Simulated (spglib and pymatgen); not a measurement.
# Mn3CoP4: one structure

```yaml
crystal:
  lattice:
    - [5.15599, 0.00000, 0.00000]
    - [0.00000, 3.11820, 0.00000]
    - [-0.02536, 0.00000, 5.83873]
  atoms:
    - { symbol: Mn, position: [0.99640, 0.00000, 0.80570] }
    - { symbol: Mn, position: [0.50190, 0.50000, 0.29280] }
    - { symbol: Mn, position: [0.00070, 0.50000, 0.20300] }
    - { symbol: Co, position: [0.49760, 0.00000, 0.69810] }
    - { symbol: P, position: [0.31160, 0.00000, 0.06590] }
    - { symbol: P, position: [0.81490, 0.00000, 0.43750] }
    - { symbol: P, position: [0.68640, 0.50000, 0.92590] }
    - { symbol: P, position: [0.19050, 0.50000, 0.57100] }
```

Task: Write the same structure as an XYZ file.

Result: 
```xyz
8
Lattice="5.1560 0.0000 0.0000 0.0000 3.1182 0.0000 -0.0254 0.0000 5.8387" Properties=species:S:1:pos:R:3 pbc="T T T"
Mn     5.1170     0.0000     4.7043
Mn     2.5804     1.5591     1.7096
Mn    -0.0015     1.5591     1.1853
Co     2.5479     0.0000     4.0760
P      1.6049     0.0000     0.3848
P      4.1905     0.0000     2.5544
P      3.5156     1.5591     5.4061
P      0.9677     1.5591     3.3339
```

Structure: Materials Project mp-1221741, relaxed with DFT. Worked out with spglib and pymatgen to 0.01 Å.
